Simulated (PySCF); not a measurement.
Gas-phase reaction: 4 C2H3 (vinyl) → C4H2 + C4H10 (n-butane)

Computed with PySCF (xtb for GFN2) and rigid-rotor harmonic-oscillator thermochemistry at 1 bar. Table values come from the NASA 1993 polynomials. After a fit of one offset per element over all species, the range-separated, M06-2X, PBE0/def2-QZVP and CCSD(T)/def2-TZVPP enthalpies, where run, lie to one side of the table for C4H2 (+23 kJ/mol): a fault of the table's entry, another state or a shared error of the levels is possible; this was not checked at source. S°(298 K) at PBE0/def2-TZVP differs from the NASA 1993 table for C4H10 (n-butane) (-9 J/mol/K); whether the harmonic model or the table's entry is off was not settled. † marks an energy on the PBE0/def2-TZVP geometry and frequencies; other levels use their own. 6-31G* has spherical d functions here. Open shells (unrestricted): C2H3 (vinyl) (multiplicity 2); the rest are closed-shell singlets. GFN2 has no spin-polarisation term. B3LYP is the form with VWN-RPA correlation. For this reaction the table lies outside the span of B3LYP, M06-2X, r2SCAN, ωB97M-V, ωB97X-V in their largest bases here; which side is off was not settled. The harmonic model lacks anharmonicity and excited electronic states, which grow with temperature; levels with a mode under 35 cm⁻¹ are left out. Internal rotation in C4H10 (n-butane) is treated as a harmonic vibration of one conformer, which makes the entropy rough. The table's entry may be an old estimate for C2H3 (vinyl), C4H2 (not checked at source).

```tsv
level	ΔH°(298 K), kJ	minus table	ΔG°(1400 K), kJ
table	-874.8	-	-360.9
B3LYP/6-31G*	-829.2	45.6	-284.7
BLYP/def2-TZVP†	-770.9	103.9	-232.3
GFN2-xTB	-1106.2	-231.4	-573.9
M06-2X/def2-TZVP†	-852.2	22.6	-313.7
LDA/def2-TZVP†	-974.5	-99.7	-435.9
```
